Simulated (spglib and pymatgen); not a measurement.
A powder of Y2Ni17 is hexagonal.

Simulated powder pattern, Cu Kα1, λ = 1.54056 Å (kinematic, ideal powder, no thermal factors, no anomalous dispersion; the 18 strongest lines at most, above 1 %, up to 2θ = 90°):

```
2θ (°)  I/Imax (%)
------  ----------
31.08           15
37.73           35
40.23          6.6
42.19           45
43.85           66
44.19          100
45.21           36
47.84           12
49.66           56
50.59           12
52.42          9.4
64.01          8.6
64.80           14
66.90           10
72.61           13
79.44          8.8
80.58           19
82.76           19
```

**Question.** What lattice and cell parameters give these lines?

**Answer.** Centring P, a = 8.252 Å, b = 8.252 Å, c = 8.016 Å, α = 90.00°, β = 90.00°, γ = 120.00°. Lines: 31.08° (1 1 -2 2), 37.73° (3 0 -3 0), 40.23° (2 1 -3 2), 42.19° (2 0 -2 3), 43.85° (2 2 -4 0), 44.19° (3 0 -3 2), 45.21° (0004), 47.84° (2 1 -3 3), 49.66° (2 2 -4 2), 50.59° (1 1 -2 4), 52.42° (4 0 -4 1), 64.01° (4 1 -5 2), 64.80° (2 2 -4 4), 66.90° (3 2 -5 3), 72.61° (3 3 -6 2), 79.44° (4 2 -6 3), 80.58° (6 0 -6 0), 82.76° (3 0 -3 6). The structure behind the pattern has space group P6₃/mmc (No. 194); the lines alone need not fix it.

Structure: Materials Project mp-1196175, relaxed with DFT. By spglib and pymatgen, symprec 0.01 Å.
